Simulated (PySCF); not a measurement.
Br₂Pb, SMILES [Br][Pb][Br] (connectivity only; charge and spin as stated), charge -1, multiplicity 2.

Coordinates come from a PBE0-D3(BJ)/def2-SVPD optimisation. The spin state was assumed, not searched. The isomer is the one that the SMILES or the coordinates give; other isomers of the formula were not compared. The def2 effective core potentials stand for the cores of Pb; spin–orbit coupling is left out.

Method: IEF-PCM-PBE0/def2-SVPD in PySCF 2.14.0.

The values are the electrostatic part of the solvation free energy, E(continuum) − E(gas) at the gas-phase geometry, in a cavity of scaled van der Waals radii (PySCF's table); cavitation and dispersion terms are not included. A continuum can't describe solvent molecules that bind to the metal.

Computed values in water (ε = 78.36), chloroform (ε = 4.71), 1-octanol (ε = 9.86):
```tsv
solvent	ε	ΔG(elec) (kcal/mol)
water	78.36	-49.5
chloroform	4.71	-38.7
1-octanol	9.86	-44.6
```
